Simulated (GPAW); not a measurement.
**Geometry or basis: what sets the conductance of a Fe chain with two Ti atoms in line**

How well does a Fe chain with two Ti atoms in line conduct once its atoms have relaxed, and how much do cheaper levels lose?

Main program and level: GPAW 26.7.0; GPAW LCAO, PAW setups; relaxation of the junction within the symmetry of its start, lead ends held, in the first sound run; inputs show where later runs differ.

This is a report of a sequence of runs, with most program output left out.

## Step 1: The starting structure

The cell holds 14 atoms: 12 Fe and 2 Ti. Cell: a = 9.000 Å, b = 9.000 Å, c = 31.668 Å, α = 90.0°, β = 90.0°, γ = 90.0°. Regions: left lead, 6 atoms (6 Fe); channel, 2 atoms (2 Ti); right lead, 6 atoms (6 Fe). Vacuum lies along a and b. The structure is stacked along c, and the current runs across the ab planes.

## Step 2: Relaxing the atoms

Transmission follows bond lengths closely, so the atoms between the held lead ends are relaxed first, within whatever symmetry the start has.

File run.py:

```python
import json
from ase import Atoms
from ase.constraints import FixAtoms
from ase.optimize import BFGS
from gpaw import GPAW, FermiDirac

device = Atoms(
    ['Fe', 'Fe', 'Fe', 'Fe', 'Fe', 'Fe', 'Ti', 'Ti', 'Fe', 'Fe', 'Fe', 'Fe', 'Fe', 'Fe'],
    positions=[
        [4.50000, 4.50000, 1.13000],
        [4.50000, 4.50000, 3.39000],
        [4.50000, 4.50000, 5.65000],
        [4.50000, 4.50000, 7.91000],
        [4.50000, 4.50000, 10.17000],
        [4.50000, 4.50000, 12.43000],
        [4.50000, 4.50000, 14.68390],
        [4.50000, 4.50000, 16.98390],
        [4.50000, 4.50000, 19.23780],
        [4.50000, 4.50000, 21.49780],
        [4.50000, 4.50000, 23.75780],
        [4.50000, 4.50000, 26.01780],
        [4.50000, 4.50000, 28.27780],
        [4.50000, 4.50000, 30.53780]],
    cell=[[9.0, 0.0, 0.0], [0.0, 9.0, 0.0], [0.0, 0.0, 31.6678]],
    pbc=True,
    magmoms=[3.0, 3.0, 3.0, 3.0, 3.0, 3.0, 0.0, 0.0, 3.0, 3.0, 3.0, 3.0, 3.0, 3.0])

device.set_constraint(FixAtoms([0, 1, 2, 3, 4, 9, 10, 11, 12, 13]))
device.calc = GPAW(mode='lcao', basis='dzp', xc='PBE', h=0.18,
                   kpts={'size': (1, 1, 3), 'gamma': True},
                   symmetry={'tolerance': 1e-3, 'extra_ids': [1, 1, 1, 1, 1, 0, 0, 0, 0, 1, 1, 1, 1, 1]},
                   occupations=FermiDirac(0.1), maxiter=250,
                   mixer=dict(beta=0.05, nmaxold=8, weight=100.0),
                   convergence=dict(density=0.0001), txt='relax.txt')
path = []
opt = BFGS(device, maxstep=0.15)
opt.attach(lambda: path.append((device.get_potential_energy(), device.positions.tolist(), device.get_forces().tolist())))
relaxed = bool(opt.run(fmax=0.05, steps=50))
json.dump(dict(relaxed=relaxed, path=path, positions=device.positions.tolist(), moments=device.get_magnetic_moments().tolist(),
               forces=device.get_forces(apply_constraint=False).tolist()), open('result.json', 'w'))
```

Run with:

```sh
$ OMP_NUM_THREADS=1 OPENBLAS_NUM_THREADS=1 python run.py
```

Run time: 48 min. Hardware: 1 thread of Arm Neoverse V2, shared host; peak memory 1.8 GiB.

The steps of the relaxation:

```
step  energy less that of the first step (eV)  largest force (eV/Å)
   1                                   0.0000                1.0417
   2                                  -0.0347                0.9923
   3                                  -0.2582                0.9309
   4                                  -0.5323                3.0211
   5                                  -0.6382                3.8818
   6                                  -0.7400                3.7333
   7                                  -0.7575                3.7957
   8                                  -1.0704                3.4078
   9                                  -1.6296                2.2652
  10                                  -1.9356                0.7816
  11                                  -1.9879                0.1662
  12                                  -1.9844                0.0135
```

The atoms that moved most (Å):

```
atom     dx     dy      dz  length
 Ti7  0.000  0.000  -0.336   0.336
 Ti8  0.000  0.000   0.336   0.336
 Fe6  0.000  0.000   0.181   0.181
 Fe9  0.000  0.000  -0.181   0.181
```

Numbers from this step:

```yaml
sum_of_the_site_moments: 31.24 μB
```

Site moment by atom:

```
atom  site moment (μB)
 Fe1              3.10
 Fe2              3.09
 Fe3              3.10
 Fe4              3.09
 Fe5              3.09
 Fe6              0.41
 Ti7             -0.27
 Ti8             -0.27
 Fe9              0.41
Fe10              3.09
Fe11              3.09
Fe12              3.10
Fe13              3.09
Fe14              3.10
```

The relaxation lowered the energy of the cell by 1.98 eV (energies extrapolated to zero smearing; the optimiser's log prints free energies). The largest force left on a free atom is 0.013 eV/Å.

## Step 3: Double-zeta polarised basis

Localised orbitals split the wire into layers that couple to their neighbours alone, which is what the Green's function method needs; double zeta with polarisation is the usual level for numbers.

This step: GPAW LCAO, PAW setups; Landauer transmission from Green's functions with principal layers (ASE), zero bias (GPAW 26.7.0).

File run.py:

```python
import json
import numpy as np
from ase import Atoms
from ase.transport.calculators import TransportCalculator
from gpaw import GPAW, FermiDirac
from gpaw.lcao.tools import get_lcao_hamiltonian
from scipy.linalg import eigh

# The junction with lead layers at both ends, along the third cell vector
device = Atoms(
    ['Fe', 'Fe', 'Fe', 'Fe', 'Fe', 'Fe', 'Ti', 'Ti', 'Fe', 'Fe', 'Fe', 'Fe', 'Fe', 'Fe'],
    positions=[
        [4.50000, 4.50000, 1.13000],
        [4.50000, 4.50000, 3.39000],
        [4.50000, 4.50000, 5.65000],
        [4.50000, 4.50000, 7.91000],
        [4.50000, 4.50000, 10.17000],
        [4.50000, 4.50000, 12.61060],
        [4.50000, 4.50000, 14.34803],
        [4.50000, 4.50000, 17.31977],
        [4.50000, 4.50000, 19.05720],
        [4.50000, 4.50000, 21.49780],
        [4.50000, 4.50000, 23.75780],
        [4.50000, 4.50000, 26.01780],
        [4.50000, 4.50000, 28.27780],
        [4.50000, 4.50000, 30.53780]],
    cell=[[9.0, 0.0, 0.0], [0.0, 9.0, 0.0], [0.0, 0.0, 31.6678]],
    pbc=True,
    magmoms=[3.0, 3.0, 3.0, 3.0, 3.0, 3.0, 0.0, 0.0, 3.0, 3.0, 3.0, 3.0, 3.0, 3.0])

# One principal layer of the lead: the first 3 atoms of the device
lead = Atoms(
    ['Fe', 'Fe', 'Fe'],
    positions=[
        [4.50000, 4.50000, 1.13000],
        [4.50000, 4.50000, 3.39000],
        [4.50000, 4.50000, 5.65000]],
    cell=[[9.0, 0.0, 0.0], [0.0, 9.0, 0.0], [0.0, 0.0, 6.78]],
    pbc=True,
    magmoms=[3.0, 3.0, 3.0])

settings = dict(mode='lcao', basis='dzp', xc='PBE', h=0.18,
                occupations=FermiDirac(0.1), maxiter=250,
                mixer=dict(beta=0.05, nmaxold=8, weight=100.0),
                convergence=dict(density=0.0001))
energies = np.arange(-2, 2 + 1e-9, 0.025)
eta = 0.0001
n1, n2 = 1, 1
# k and -k transmit alike, so half of the mesh across the current serves
mesh = [(i, j) for i in range(n1) for j in range(n2) if (i, j) <= (-i % n1, -j % n2)]
weights = np.array([1 if (i, j) == (-i % n1, -j % n2) else 2 for i, j in mesh]) / (n1 * n2)

# [... helper functions left out ...]
fermi_lead = ground_state(lead, (1, 1, 17), 'lead.txt')
fermi_device = ground_state(device, (1, 1, 3), 'device.txt')
# [... loop over the mesh left out, but for ...]
        # Shift the lead onto the potential of the device's first layer
        shift = ((H[:, 0, 0] - H0[:, 0, 0]) / S0[0, 0]).real.mean()
# [...]
kT = 8.617333e-5 * 300
bias = [0.1, 0.2, 0.5, 1.0, 1.5, 2.0]
# [... integrals and printing left out ...]
```

The job ended after 6.1 min (1 thread; peak memory 1.9 GiB).

This step gave:

| Property | Result |
| --- | --- |
| conductance | 0.6958 G₀ |
| largest coupling past the next principal layer | 5.77e-5 eV |
| largest misfit of the first principal layer | 0.1314 eV |
| shift that aligns the lead | 0.004212 eV |
| basis functions of the junction | 238 |
| basis functions of a principal layer | 45 |
| transmission at the Fermi level, spin up | 0.7019 |
| transmission at the Fermi level, spin down | 0.6889 |

Each spin. Table of transmission, zone mean by energy, zero at the Fermi level:

```
energy (eV)  T, spin up  T, spin down
     -2.000       0.400         0.736
     -1.900       0.542         0.811
     -1.800       0.705         0.870
     -1.700       0.853         0.918
     -1.600       0.953         0.955
     -1.500       0.996         0.981
     -1.450       1.000         0.990
     -1.400       0.996         0.996
     -1.325       0.980         0.999
     -1.300       0.974         0.999
     -1.200       0.946         0.993
     -1.100       0.918         0.979
     -1.000       0.893         0.961
     -0.900       0.872         0.941
     -0.800       0.854         0.919
     -0.700       0.837         0.897
     -0.600       0.820         0.871
     -0.500       0.989         0.842
     -0.400       0.786         0.810
     -0.300       0.766         0.777
     -0.200       0.745         0.745
     -0.100       0.724         0.716
      0.000       0.702         0.689
      0.100       0.681         0.666
      0.200       0.660         0.647
      0.300       0.642         0.627
      0.400       0.626         0.610
      0.500       0.612         0.595
      0.600       0.602         0.582
      0.700       0.594         0.575
      0.800       0.590         0.572
      0.900       0.588         0.576
      1.000       0.590         0.631
      1.100       0.595         0.604
      1.200       0.603         0.620
      1.300       0.615         0.637
      1.400       0.629         0.650
      1.500       0.647         0.647
      1.600       0.669         0.348
      1.700       0.695         0.271
      1.800       0.724         0.241
      1.900       0.753         0.239
      2.000       0.775         0.306
```

Not self-consistent under bias; the bias window is split evenly. Current through one cell, from the zero-bias transmission against bias:

```
bias (V)  current through one cell, from the zero-bias transmission (μA)
   0.100                                                            5.39
   0.200                                                            10.8
   0.500                                                            27.1
   1.000                                                            54.6
   1.500                                                            82.6
   2.000                                                             111
```

The transmission of the three most open eigenchannels by energy, zero at the Fermi level:

```
energy (eV)  channel 1 up  channel 2 up  channel 3 up  channel 1 down  channel 2 down  channel 3 down
    -2.0000         0.379        0.0165       0.00247           0.736               0               0
    -1.7500         0.779       0.00328        3.7e-4           0.895               0               0
    -1.5000         0.995        9.5e-4        2.1e-5           0.981               0               0
    -1.2500         0.960        9.8e-5        4.2e-6           0.997          9.9e-6          9.9e-6
    -1.0000         0.893             0             0           0.961          3.1e-5          3.1e-5
    -0.7500         0.845             0             0           0.908          2.5e-4          5.0e-6
    -0.5000         0.989             0             0           0.842          3.8e-4          1.0e-5
    -0.2500         0.756             0             0           0.761          4.4e-4          1.1e-4
     0.0000         0.702             0             0           0.688          5.9e-4          2.5e-4
     0.2500         0.651             0             0           0.634          9.6e-4          4.4e-4
     0.5000         0.612             0             0           0.591         0.00158          7.8e-4
     0.7500         0.592             0             0           0.567         0.00222         0.00137
     1.0000         0.590             0             0           0.579          0.0246          0.0246
     1.2500         0.609             0             0           0.616         0.00461         0.00461
     1.5000         0.647             0             0           0.635         0.00544         0.00544
     1.7500         0.709             0             0           0.242         0.00503         0.00503
     2.0000         0.775             0             0           0.306         1.0e-11         1.0e-11
```

Couplings past the next layer reach 5.8e-5 eV, small enough to drop; the matrix elements of the cell's first layer differ from the bulk lead's by up to 0.13 eV. That layer keeps its own values in the calculation, and only beyond it is the lead taken as perfect. The Fermi levels of lead and junction count from different zeros of potential, one for each periodic cell; with both set to zero, the small remaining shift is what aligns them. By hand: G = 0.6958 × 77.48 μS = 53.9 μS, a resistance of 18.5 kΩ; at 0.1 V a linear junction would pass 5.39 μA, and the integral over the bias window gives 5.39 μA.

## Step 4: GPAW, szp: basis = "szp(dzp)"

The second zeta is dropped, the polarisation orbitals stay.

run.py: that of step 3 with these lines changed.

```diff
@@ -41,3 +41,3 @@
 
-settings = dict(mode='lcao', basis='dzp', xc='PBE', h=0.18,
+settings = dict(mode='lcao', basis='szp(dzp)', xc='PBE', h=0.18,
                 occupations=FermiDirac(0.1), maxiter=250,
```

Run time: 3.5 min. Hardware: 1 thread; peak memory 1.9 GiB.

Numbers from this step:

* conductance: 0.4449 G₀
* largest coupling past the next principal layer: 5.85e-5 eV
* largest misfit of the first principal layer: 0.09805 eV
* shift that aligns the lead: 0.02775 eV
* basis functions of the junction: 140
* basis functions of a principal layer: 27
* transmission at the Fermi level, spin up: 0.4488
* transmission at the Fermi level, spin down: 0.4375

Each spin. The transmission, zone mean by energy, zero at the Fermi level:

```
energy (eV)  T, spin up  T, spin down
     -2.000       0.882         0.999
     -1.800       0.983         0.960
     -1.675       1.000         0.909
     -1.600       0.991         0.877
     -1.400       0.945         0.797
     -1.200       0.876         0.740
     -1.000       0.780         0.727
     -0.800       0.683         0.727
     -0.600       0.600         0.688
     -0.400       0.533         0.601
     -0.200       0.483         0.483
      0.000       0.449         0.438
      0.200       0.428         0.495
      0.375       0.419          1.14
      0.400       0.419         0.733
      0.600       0.422         0.720
      0.800       0.440         0.796
      1.000       0.477         0.840
      1.200       0.544         0.251
      1.400       0.658         0.354
      1.600       0.837         0.796
      1.800       0.994          2.45
      1.825       0.999          2.53
      1.900       0.981          2.61
      2.000       0.911          1.07
```

Not self-consistent under bias; the bias window is split evenly. The current through one cell, from the zero-bias transmission by bias:

```
bias (V)  current through one cell, from the zero-bias transmission (μA)
   0.100                                                            3.45
   0.200                                                            6.93
   0.500                                                            17.8
   1.000                                                            39.5
   1.500                                                            63.3
   2.000                                                            89.4
```

Table of transmission of the three most open eigenchannels by energy, zero at the Fermi level:

```
energy (eV)  channel 1 up  channel 2 up  channel 3 up  channel 1 down  channel 2 down  channel 3 down
    -2.0000         0.880       0.00222        2.1e-6           0.999               0               0
    -1.7500         0.993        9.2e-4        7.6e-5           0.941               0               0
    -1.5000         0.965        1.8e-4        1.5e-4           0.835               0               0
    -1.2500         0.898        1.2e-4        1.2e-4           0.751               0               0
    -1.0000         0.780             0             0           0.727          7.0e-5          2.7e-5
    -0.7500         0.661             0             0           0.722          2.4e-4          1.8e-4
    -0.5000         0.564             0             0           0.650          4.6e-4          4.6e-4
    -0.2500         0.494             0             0           0.508         0.00107         0.00107
     0.0000         0.449             0             0           0.433         0.00205         0.00205
     0.2500         0.424             0             0           0.513          9.0e-4          8.8e-4
     0.5000         0.419             0             0           0.636          0.0244          0.0244
     0.7500         0.434             0             0           0.712          0.0307          0.0307
     1.0000         0.477             0             0           0.730          0.0547          0.0547
     1.2500         0.567             0             0          0.0953          0.0953          0.0672
     1.5000         0.740             0             0           0.223           0.223          0.0614
     1.7500         0.972             0             0           0.712           0.611           0.611
     2.0000         0.911             0             0           0.472           0.299           0.299
```

Site moment by atom:

```
atom  site moment (μB)
 Fe1              3.19
 Fe2              3.20
 Fe3              3.22
 Fe4              3.19
 Fe5              3.21
 Fe6              1.01
 Ti7             -0.59
 Ti8             -0.59
 Fe9              1.01
Fe10              3.21
Fe11              3.19
Fe12              3.22
Fe13              3.20
Fe14              3.19
```

The conductance, 0.445 G₀, lies 36 % below that of the dzp run.

## Step 5: GPAW, sz: basis = "sz(dzp)"

One function for each valence shell of the setup, as for a first survey of a large system.

run.py: that of step 4 with these lines changed.

```diff
@@ -41,3 +41,3 @@
 
-settings = dict(mode='lcao', basis='szp(dzp)', xc='PBE', h=0.18,
+settings = dict(mode='lcao', basis='sz(dzp)', xc='PBE', h=0.18,
                 occupations=FermiDirac(0.1), maxiter=250,
```

Wall time 3.3 min (1 thread); peak memory 1.8 GiB.

Numbers from this step:

```yaml
conductance: 0.4101 G₀
largest_coupling_past_the_next_principal_layer: 5.86e-5 eV
largest_misfit_of_the_first_principal_layer: 0.1373 eV
shift_that_aligns_the_lead: 0.01778 eV
basis_functions_of_the_junction: 98
basis_functions_of_a_principal_layer: 18
transmission_at_the_fermi_level_spin_up: 0.4947
transmission_at_the_fermi_level_spin_down: 0.3218
```

Each spin. Transmission, zone mean against energy, zero at the Fermi level:

```
energy (eV)  T, spin up  T, spin down
     -2.000       0.957         0.937
     -1.800       0.999         0.810
     -1.775       0.999         0.794
     -1.600       0.959         0.700
     -1.400       0.896         0.632
     -1.200       0.783         0.636
     -1.000       0.672         0.651
     -0.800       0.588         0.622
     -0.600       0.533         0.532
     -0.400       0.502         0.401
     -0.200       0.490         0.313
      0.000       0.495         0.322
      0.200       0.514         0.486
      0.225       0.517          2.00
      0.400       0.546         0.672
      0.600       0.592         0.907
      0.725       0.627          1.03
      0.800       0.651         0.944
      1.000       0.724         0.276
      1.200       0.810         0.205
      1.400       0.903         0.266
      1.600       0.981         0.658
      1.725       0.999          1.27
      1.800       0.988          1.19
      2.000       0.855          2.06
```

The conductance, 0.410 G₀, lies 41 % below that of the dzp run.

## Step 6: revPBE in the dzp basis: xc = "revPBE"

Back in the dzp basis, the functional changes from PBE to revPBE, to set the spread between functionals beside that between bases.

run.py: that of step 5 with these lines changed.

```diff
@@ -41,3 +41,3 @@
 
-settings = dict(mode='lcao', basis='sz(dzp)', xc='PBE', h=0.18,
+settings = dict(mode='lcao', basis='dzp', xc='revPBE', h=0.18,
                 occupations=FermiDirac(0.1), maxiter=250,
```

Elapsed: 8.4 min, on 1 thread; peak memory 1.9 GiB.

Numbers from this step:

| Item | Value |
| --- | --- |
| conductance | 0.6868 G₀ |
| largest coupling past the next principal layer | 6.15e-5 eV |
| largest misfit of the first principal layer | 0.1882 eV |
| shift that aligns the lead | 0.01048 eV |
| basis functions of the junction | 238 |
| basis functions of a principal layer | 45 |
| transmission at the Fermi level, spin up | 0.7039 |
| transmission at the Fermi level, spin down | 0.6690 |

The conductance, 0.687 G₀, lies 1.3 % below that of the dzp run.

(Continued in part 2 of 2.)

[Logs are printed without paths, hosts, clocks, repeated set-up lines and the standing remarks that a program may print on its own settings, such as how far it seeks lower states.]

[Hosts, paths, dates, database ids (printed as entryN), source tags and the programs' standing remarks are cut or masked in the printed files.]
